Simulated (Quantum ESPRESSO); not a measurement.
**Easy axis of Ni2H with Quantum ESPRESSO**

Which axis do the moments of Ni2H prefer, and by how much?

Calculated with Quantum ESPRESSO 7.5; PBE; plane waves with PseudoDojo 0.4.1 SR PBE standard potentials, then spin–orbit coupling on the fully relativistic files of the same set.

**1. Set-up**

The structure is trigonal, space group P-3m1 (No. 164). Conventional cell: a = 2.643 Å, b = 2.643 Å, c = 4.308 Å, α = 90.00°, β = 90.00°, γ = 120.00°. Nearest to Ni lie 3 H at 1.83 Å. H has 6 Ni at 1.83 Å nearest. Farther neighbours are not listed.

The cell comes from the Crystallography Open Database.

**2. Collinear run on scalar-relativistic files**

File pw.in:

```
&CONTROL
  calculation = 'scf'
  prefix = 'pwscf'
  outdir = './tmp'
  pseudo_dir = './pseudo'
  disk_io = 'low'
/
&SYSTEM
  ibrav = 0
  celldm(1) = 8
  nat = 3
  ntyp = 2
  ecutwfc = 83
  nbnd = 27
  occupations = 'smearing'
  smearing = 'fd'
  degauss = 0.00367493
  nspin = 2
  starting_magnetization(1) = 0.0556
  starting_magnetization(2) = 0
/
&ELECTRONS
  conv_thr = 6d-11
  electron_maxstep = 150
  mixing_beta = 0.3
/
ATOMIC_SPECIES
Ni     58.6934 Ni.upf
H       1.0080 H.upf
CELL_PARAMETERS alat
   0.6243182684232    0.0000000000000    0.0000000000000
  -0.3121591342116    0.5406754805007    0.0000000000000
   0.0000000000000    0.0000000000000    1.0176175181110
ATOMIC_POSITIONS crystal
Ni      0.3333333333    0.6666666667    0.2330000000
Ni      0.6666666667    0.3333333333    0.7670000000
H       0.0000000000    0.0000000000    0.0000000000
K_POINTS automatic
12 12 6 0 0 0
```

Started as:

```sh
OMP_NUM_THREADS=1 mpirun -n 4 pw.x -nk 4 -in pw.in > pw.out
```

Numbers of over 12 decimals in the logs are rounded to 6 here.

Output:

```text
Program PWSCF v.7.5 starts

     Message from routine setup:
     using ibrav=0 with symmetry is DISCOURAGED, use correct ibrav instead

     K-points division:     npool     =       4
     Subspace diagonalization in iterative solution of the eigenvalue problem:

     G-vector sticks info
     --------------------
     sticks:   dense  smooth     PW     G-vecs:    dense   smooth      PW
     Sum         583     583    163                18053    18053    2997

     Using Slab Decomposition

     bravais-lattice index     =            0
     lattice parameter (alat)  =       8.0000  a.u.
     unit-cell volume          =     175.8722 (a.u.)^3
     number of atoms/cell      =            3
     number of atomic types    =            2
     number of electrons       =        37.00
     number of Kohn-Sham states=           27
     kinetic-energy cutoff     =      83.0000  Ry
     charge density cutoff     =     332.0000  Ry
     scf convergence threshold =      6.0E-11
     mixing beta               =       0.3000
     number of iterations used =            8  plain     mixing
     Exchange-correlation= PBE
                           (   1   4   3   4   0   0   0)

     celldm(1)=   8.000000  celldm(2)=   0.000000  celldm(3)=   0.000000
     celldm(4)=   0.000000  celldm(5)=   0.000000  celldm(6)=   0.000000

     crystal axes: (cart. coord. in units of alat)
               a(1) = (   0.624318   0.000000   0.000000 )
               a(2) = (  -0.312159   0.540675   0.000000 )
               a(3) = (   0.000000   0.000000   1.017618 )

     reciprocal axes: (cart. coord. in units 2 pi/alat)
               b(1) = (  1.601747  0.924769 -0.000000 )
               b(2) = (  0.000000  1.849538  0.000000 )
               b(3) = (  0.000000 -0.000000  0.982687 )

     PseudoPot. # 1 for Ni read from file:
     Ni.upf
     Pseudo is Norm-conserving + core correction, Zval = 18.0
     Generated using ONCVPSP code by D. R. Hamann
     Using radial grid of 1372 points,  6 beta functions with:
                l(1) =   0
                l(2) =   0
                l(3) =   1
                l(4) =   1
                l(5) =   2
                l(6) =   2

     PseudoPot. # 2 for H  read from file:
     H.upf
     Pseudo is Norm-conserving, Zval =  1.0
     Generated using ONCVPSP code by D. R. Hamann
     Using radial grid of 1166 points,  3 beta functions with:
                l(1) =   0
                l(2) =   0
                l(3) =   1

     atomic species   valence    mass     pseudopotential
     Ni               18.00    58.69340     Ni( 1.00)
     H                 1.00     1.00800     H ( 1.00)

     Starting magnetic structure
     atomic species   magnetization
     Ni              0.056
     H               0.000

     12 Sym. Ops., with inversion, found

   Cartesian axes

     site n.     atom                  positions (alat units)
         1        Ni     tau(   1) = (  -0.0000000   0.3604503   0.2371049  )
         2        Ni     tau(   2) = (   0.3121591   0.1802252   0.7805126  )
         3        H      tau(   3) = (   0.0000000   0.0000000   0.0000000  )

     number of k points=   100  Fermi-Dirac smearing, width (Ry)=  0.0037

     Number of k-points >= 100: set verbosity='high' to print them.

     Dense  grid:    18053 G-vectors     FFT dimensions: (  30,  30,  48)

     Generating pointlists ...
     new r_m :   0.1780 (alat units)  1.4238 (a.u.) for type    1
     new r_m :   0.1780 (alat units)  1.4238 (a.u.) for type    2

     Initial potential from superposition of free atoms

     starting charge      36.9995, renormalised to      37.0000
     Starting wfcs are   21 randomized atomic wfcs +    6 random wfcs

     Self-consistent Calculation

     iteration #  1     ecut=    83.00 Ry     beta= 0.30
     Davidson diagonalization with overlap
     ethr =  1.00E-02,  avg # of iterations =  3.5

     Threshold (ethr) on eigenvalues was too large:
     Diagonalizing with lowered threshold

     Davidson diagonalization with overlap
     ethr =  2.20E-04,  avg # of iterations =  1.7

     total energy              =    -672.28938983 Ry
     estimated scf accuracy    <       0.07990590 Ry

     total magnetization       =     1.02 Bohr mag/cell
     absolute magnetization    =     1.11 Bohr mag/cell

     iteration #  2     ecut=    83.00 Ry     beta= 0.30
     Davidson diagonalization with overlap
     ethr =  2.16E-04,  avg # of iterations =  1.8

     total energy              =    -672.30154853 Ry
     estimated scf accuracy    <       0.01217476 Ry

     total magnetization       =     1.03 Bohr mag/cell
     absolute magnetization    =     1.14 Bohr mag/cell

     iteration #  3     ecut=    83.00 Ry     beta= 0.30
     Davidson diagonalization with overlap
     ethr =  3.29E-05,  avg # of iterations =  1.6

     total energy              =    -672.30374003 Ry
     estimated scf accuracy    <       0.00641958 Ry

     total magnetization       =     0.95 Bohr mag/cell
     absolute magnetization    =     1.07 Bohr mag/cell

     [... further iterations left out ...]

     iteration # 12     ecut=    83.00 Ry     beta= 0.30
     Davidson diagonalization with overlap
     ethr =  1.61E-10,  avg # of iterations =  2.0

     total energy              =    -672.30577563 Ry
     estimated scf accuracy    <          5.8E-09 Ry

     total magnetization       =     0.55 Bohr mag/cell
     absolute magnetization    =     0.63 Bohr mag/cell

     iteration # 13     ecut=    83.00 Ry     beta= 0.30
     Davidson diagonalization with overlap
     ethr =  1.57E-11,  avg # of iterations =  2.0

     total energy              =    -672.30577564 Ry
     estimated scf accuracy    <          5.6E-10 Ry

     total magnetization       =     0.55 Bohr mag/cell
     absolute magnetization    =     0.63 Bohr mag/cell

     iteration # 14     ecut=    83.00 Ry     beta= 0.30
     Davidson diagonalization with overlap
     ethr =  1.51E-12,  avg # of iterations =  1.5

     total energy              =    -672.30577564 Ry
     estimated scf accuracy    <          1.9E-10 Ry

     total magnetization       =     0.55 Bohr mag/cell
     absolute magnetization    =     0.63 Bohr mag/cell

     iteration # 15     ecut=    83.00 Ry     beta= 0.30
     Davidson diagonalization with overlap
     ethr =  5.19E-13,  avg # of iterations =  2.0

     Magnetic moment per site  (integrated on atomic sphere of radius R)
     atom   1 (R=0.178)  charge= 15.0665  magn=  0.2819
     atom   2 (R=0.178)  charge= 15.0665  magn=  0.2819
     atom   3 (R=0.178)  charge=  1.1290  magn= -0.0059

     End of self-consistent calculation

     Number of k-points >= 100: set verbosity='high' to print the bands.

     the Fermi energy is    15.5818 ev

!    total energy              =    -672.30577564 Ry
     estimated scf accuracy    <          2.6E-11 Ry
     smearing contrib. (-TS)   =      -0.00278854 Ry
     internal energy E=F+TS    =    -672.30298709 Ry

     The total energy is F=E-TS. E is the sum of the following terms:
     one-electron contribution =    -365.87401238 Ry
     hartree contribution      =     204.18966997 Ry
     xc contribution           =     -86.42706060 Ry
     ewald contribution        =    -424.19158408 Ry

     total magnetization       =     0.55 Bohr mag/cell
     absolute magnetization    =     0.63 Bohr mag/cell

     convergence has been achieved in  15 iterations

=------------------------------------------------------------------------------=
   JOB DONE.
=------------------------------------------------------------------------------=
```

It took 58 s on 4 MPI ranks of Arm Neoverse V1, shared host; peak memory 0.42 GiB.

Spin moment in the atom's sphere by atom:

```csv
atom,spin moment in the atom's sphere (μB)
Ni1,0.282
Ni2,0.282
H3,-0.006
```

Read from the output:

* smearing term TS: 0.03794 eV
* magnetization: 0.548 μB
* absolute magnetization: 0.631 μB
* final state: ferromagnetic

**3. One pass along [001] on 8×8×4**

Each pass runs in a folder of its own that holds a copy of a collinear save from that input. The collinear spin density is turned to the axis, and its potential is diagonalised once with spin–orbit coupling on fully relativistic PseudoDojo files; the sums over occupied states, with the smearing term, are then compared.

File pass.in:

```
&CONTROL
  calculation = 'nscf'
  prefix = 'pwscf'
  outdir = './tmp'
  pseudo_dir = './pseudo_fr'
  disk_io = 'low'
/
&SYSTEM
  ibrav = 0
  celldm(1) = 8
  nat = 3
  ntyp = 2
  ecutwfc = 83
  nbnd = 52
  occupations = 'smearing'
  smearing = 'fd'
  degauss = 0.00367493
  noncolin = .true.
  lspinorb = .true.
  lforcet = .true.
  starting_magnetization(1) = 0.0556
  angle1(1) = 0
  angle2(1) = 0
  starting_magnetization(2) = 0
  angle1(2) = 0
  angle2(2) = 0
/
&ELECTRONS
  conv_thr = 6d-11
  electron_maxstep = 150
  mixing_beta = 0.3
  startingpot = 'file'
  startingwfc = 'random'
  diago_thr_init = 1d-09
  diago_full_acc = .true.
/
ATOMIC_SPECIES
Ni     58.6934 Ni.upf
H       1.0080 H.upf
CELL_PARAMETERS alat
   0.6243182684232    0.0000000000000    0.0000000000000
  -0.3121591342116    0.5406754805007    0.0000000000000
   0.0000000000000    0.0000000000000    1.0176175181110
ATOMIC_POSITIONS crystal
Ni      0.3333333333    0.6666666667    0.2330000000
Ni      0.6666666667    0.3333333333    0.7670000000
H       0.0000000000    0.0000000000    0.0000000000
K_POINTS automatic
8 8 4 0 0 0
```

Started as:

```sh
OMP_NUM_THREADS=1 mpirun -n 4 pw.x -nk 4 -in pass.in > pass.out
```

Output:

```text
[banner, memory and clock lines left out]
Program PWSCF v.7.5 starts

     Fixed quantization axis for GGA:     0.000000    0.000000    1.000000
     Message from routine setup:
     using ibrav=0 with symmetry is DISCOURAGED, use correct ibrav instead

     bravais-lattice index     =            0
     lattice parameter (alat)  =       8.0000  a.u.
     unit-cell volume          =     175.8722 (a.u.)^3
     number of atoms/cell      =            3
     number of atomic types    =            2
     number of electrons       =        37.00
     number of Kohn-Sham states=           52
     kinetic-energy cutoff     =      83.0000  Ry
     charge density cutoff     =     332.0000  Ry
     Exchange-correlation= PBE
                           (   1   4   3   4   0   0   0)
     Noncollinear calculation with spin-orbit

     [... lines left out ...]
     PseudoPot. # 1 for Ni read from file:
     Ni.upf
     Pseudo is Norm-conserving + core correction, Zval = 18.0

     PseudoPot. # 2 for H  read from file:
     H.upf
     Pseudo is Norm-conserving, Zval =  1.0

     atomic species   valence    mass     pseudopotential
     Ni               18.00    58.69340     Ni( 1.00)
     H                 1.00     1.00800     H ( 1.00)

     12 Sym. Ops., with inversion, found

   Cartesian axes

     site n.     atom                  positions (alat units)
         1        Ni     tau(   1) = (  -0.0000000   0.3604503   0.2371049  )
         2        Ni     tau(   2) = (   0.3121591   0.1802252   0.7805126  )
         3        H      tau(   3) = (   0.0000000   0.0000000   0.0000000  )

     number of k points=    35  Fermi-Dirac smearing, width (Ry)=  0.0037

     Dense  grid:    18053 G-vectors     FFT dimensions: (  30,  30,  48)

     Generating pointlists ...
     new r_m :   0.1780 (alat units)  1.4238 (a.u.) for type    1
     new r_m :   0.1780 (alat units)  1.4238 (a.u.) for type    2
     Message from routine read_rhog:
     some spin components not found

 -----------
Spin angles Theta, Phi (degree) =   0.0000  0.0000
 -----------

     The potential is recalculated from file :
     [... lines left out ...]
     Starting wfcs are random

     Band Structure Calculation
     Davidson diagonalization with overlap

     ethr =  1.00E-09,  avg # of iterations = 27.2

     End of band structure calculation

------
 eband, Ef (eV) =   -641.259216        15.612411
------
     [... lines left out ...]
     the Fermi energy is    15.6124 ev
     (compare with:    15.5818 eV, computed in scf)
```

Run time: 26 s. Hardware: 4 MPI ranks; peak memory 0.38 GiB; 1.7 min of CPU time.

**4. One pass along [100] on 8×8×4**

Edit pass.in of step 3 so:

```diff
@@ -21,6 +21,6 @@
   starting_magnetization(1) = 0.0556
-  angle1(1) = 0
+  angle1(1) = 90
   angle2(1) = 0
   starting_magnetization(2) = 0
-  angle1(2) = 0
+  angle1(2) = 90
   angle2(2) = 0
```

Output:

```text
     [... lines left out ...]
Program PWSCF v.7.5 starts
     [... lines left out ...]
     number of atoms/cell      =            3
     [... lines left out ...]
     number of electrons       =        37.00
     number of Kohn-Sham states=           52
     kinetic-energy cutoff     =      83.0000  Ry
     charge density cutoff     =     332.0000  Ry
     [... lines left out ...]
     Noncollinear calculation with spin-orbit
     [... lines left out ...]
      4 Sym. Ops., with inversion, found
     [... lines left out ...]
     number of k points=    78  Fermi-Dirac smearing, width (Ry)=  0.0037
     [... lines left out ...]
Spin angles Theta, Phi (degree) =  90.0000  0.0000
     [... lines left out ...]
 eband, Ef (eV) =   -641.259899        15.612267
     [... lines left out ...]
     the Fermi energy is    15.6123 ev
     (compare with:    15.5818 eV, computed in scf)
```

Wall time 56 s (4 MPI ranks); peak memory 0.54 GiB; 3.7 min of CPU time.

**5. One pass along [210] on 8×8×4**

Edit pass.in of step 4 so:

```diff
@@ -22,6 +22,6 @@
   angle1(1) = 90
-  angle2(1) = 0
+  angle2(1) = 30
   starting_magnetization(2) = 0
   angle1(2) = 90
-  angle2(2) = 0
+  angle2(2) = 30
 /
```

Output:

```text
     [... lines left out ...]
Program PWSCF v.7.5 starts
     [... lines left out ...]
     number of atoms/cell      =            3
     [... lines left out ...]
     number of electrons       =        37.00
     number of Kohn-Sham states=           52
     kinetic-energy cutoff     =      83.0000  Ry
     charge density cutoff     =     332.0000  Ry
     [... lines left out ...]
     Noncollinear calculation with spin-orbit
     [... lines left out ...]
      4 Sym. Ops., with inversion, found
     [... lines left out ...]
     number of k points=    78  Fermi-Dirac smearing, width (Ry)=  0.0037
     [... lines left out ...]
Spin angles Theta, Phi (degree) =  90.0000 30.0000
     [... lines left out ...]
 eband, Ef (eV) =   -641.259900        15.612267
     [... lines left out ...]
     the Fermi energy is    15.6123 ev
     (compare with:    15.5818 eV, computed in scf)
```

Wall time 56 s (4 MPI ranks); peak memory 0.54 GiB; 3.7 min of CPU time.

**6. One pass along [001] on 16×16×8**

Edit pass.in of step 5 so:

```diff
@@ -21,7 +21,7 @@
   starting_magnetization(1) = 0.0556
-  angle1(1) = 90
-  angle2(1) = 30
+  angle1(1) = 0
+  angle2(1) = 0
   starting_magnetization(2) = 0
-  angle1(2) = 90
-  angle2(2) = 30
+  angle1(2) = 0
+  angle2(2) = 0
 /
@@ -48,2 +48,2 @@
 K_POINTS automatic
-8 8 4 0 0 0
+16 16 8 0 0 0
```

Output:

```text
     [... lines left out ...]
Program PWSCF v.7.5 starts
     [... lines left out ...]
     number of atoms/cell      =            3
     [... lines left out ...]
     number of electrons       =        37.00
     number of Kohn-Sham states=           52
     kinetic-energy cutoff     =      83.0000  Ry
     charge density cutoff     =     332.0000  Ry
     [... lines left out ...]
     Noncollinear calculation with spin-orbit
     [... lines left out ...]
     12 Sym. Ops., with inversion, found
     [... lines left out ...]
     number of k points=   213  Fermi-Dirac smearing, width (Ry)=  0.0037
     [... lines left out ...]
Spin angles Theta, Phi (degree) =   0.0000  0.0000
     [... lines left out ...]
     the Fermi energy is    15.6105 ev
     (compare with:    15.5818 eV, computed in scf)
```

Elapsed: 2.5 min, on 4 MPI ranks; peak memory 1 GiB.

**7. One pass along [100] on 16×16×8**

Edit pass.in of step 6 so:

```diff
@@ -21,6 +21,6 @@
   starting_magnetization(1) = 0.0556
-  angle1(1) = 0
+  angle1(1) = 90
   angle2(1) = 0
   starting_magnetization(2) = 0
-  angle1(2) = 0
+  angle1(2) = 90
   angle2(2) = 0
```

Output:

```text
     [... lines left out ...]
Program PWSCF v.7.5 starts
     [... lines left out ...]
     number of atoms/cell      =            3
     [... lines left out ...]
     number of electrons       =        37.00
     number of Kohn-Sham states=           52
     kinetic-energy cutoff     =      83.0000  Ry
     charge density cutoff     =     332.0000  Ry
     [... lines left out ...]
     Noncollinear calculation with spin-orbit
     [... lines left out ...]
      4 Sym. Ops., with inversion, found
     [... lines left out ...]
     number of k points=   554  Fermi-Dirac smearing, width (Ry)=  0.0037
     [... lines left out ...]
Spin angles Theta, Phi (degree) =  90.0000  0.0000
     [... lines left out ...]
     the Fermi energy is    15.6103 ev
     (compare with:    15.5818 eV, computed in scf)
```

Wall time 6.4 min (4 MPI ranks); peak memory 2.2 GiB.

**8. One pass along [210] on 16×16×8**

Edit pass.in of step 7 so:

```diff
@@ -22,6 +22,6 @@
   angle1(1) = 90
-  angle2(1) = 0
+  angle2(1) = 30
   starting_magnetization(2) = 0
   angle1(2) = 90
-  angle2(2) = 0
+  angle2(2) = 30
 /
```

Output:

```text
     [... lines left out ...]
Program PWSCF v.7.5 starts
     [... lines left out ...]
     number of atoms/cell      =            3
     [... lines left out ...]
     number of electrons       =        37.00
     number of Kohn-Sham states=           52
     kinetic-energy cutoff     =      83.0000  Ry
     charge density cutoff     =     332.0000  Ry
     [... lines left out ...]
     Noncollinear calculation with spin-orbit
     [... lines left out ...]
      4 Sym. Ops., with inversion, found
     [... lines left out ...]
     number of k points=   554  Fermi-Dirac smearing, width (Ry)=  0.0037
     [... lines left out ...]
Spin angles Theta, Phi (degree) =  90.0000 30.0000
     [... lines left out ...]
     the Fermi energy is    15.6103 ev
     (compare with:    15.5818 eV, computed in scf)
```

Wall time 6.5 min (4 MPI ranks); peak memory 2.2 GiB.

**9. The smearing term**

The sum of energies times occupations is what pw.x prints as eband (for fewer than 100 k points). With Fermi–Dirac smearing the quantity to compare holds −TS as well, computed here from the energies and weights in the run's XML file (meV a cell, from the first axis, mesh 16×16×8):

```csv
axis,plain sum,−TS,free energy
[001],0.0000,0.0000,0.0000
[100],-0.0446,0.0073,-0.0373
[210],-0.0446,0.0073,-0.0372
```

**10. Side by side**

A pass yields neither state nor moment: for the force theorem these columns are the collinear run's. Anisotropy, by row:

```csv
way,mesh,axis,state,energy less the first axis' (meV a primitive cell),largest spin moment (μB),CPU time (s)
force theorem,8x8x4,[001],ferromagnetic,0,0.2819,103.4
force theorem,8x8x4,[100],ferromagnetic,-0.2748,0.2819,222.4
force theorem,8x8x4,[210],ferromagnetic,-0.2748,0.2819,224.5
force theorem,16x16x8,[001],ferromagnetic,0,0.2819,600.2
force theorem,16x16x8,[100],ferromagnetic,-0.03725,0.2819,1545
force theorem,16x16x8,[210],ferromagnetic,-0.03725,0.2819,1550
```

**11. What came out**

| Quantity | Value |
| --- | --- |
| state | ferromagnetic |
| largest spin moment | 0.282 μB |
| easy axis of those tried, on this mesh | not resolved |
| energy along [100] less [001] (force theorem) | -0.0373 meV a primitive cell, -0.23 MJ/m³ |

In words: On 16×16×8, leaving out the smearing term would shift a difference by 0.0073 meV, against 0.037 meV for the largest. Differences this small usually change with the mesh, so the easy axis is taken as not resolved. By the force theorem the difference for the second axis goes -0.27 meV on 8×8×4 and -0.037 meV on 16×16×8, so it has not settled with the mesh. Shape anisotropy is not included. The moments were started parallel in the primitive cell; if the crystal orders otherwise, its anisotropy is another. The cutoff lies under the 98 Ry that these files are usually run at.

[Logs and program files are shortened in this print: banners, set-up blocks, solver, clock and traceback lines can be left out without a mark of their own.]

[Logs are printed without paths, hosts, clocks, repeated set-up lines and the standing remarks that a program may print on its own settings, such as how far it seeks lower states.]

[Hosts, paths, dates, database ids (printed as entryN), source tags and the programs' standing remarks are cut or masked in the printed files.]

[Where a cell is said to come from a database of computed structures, the database is the Materials Project.]
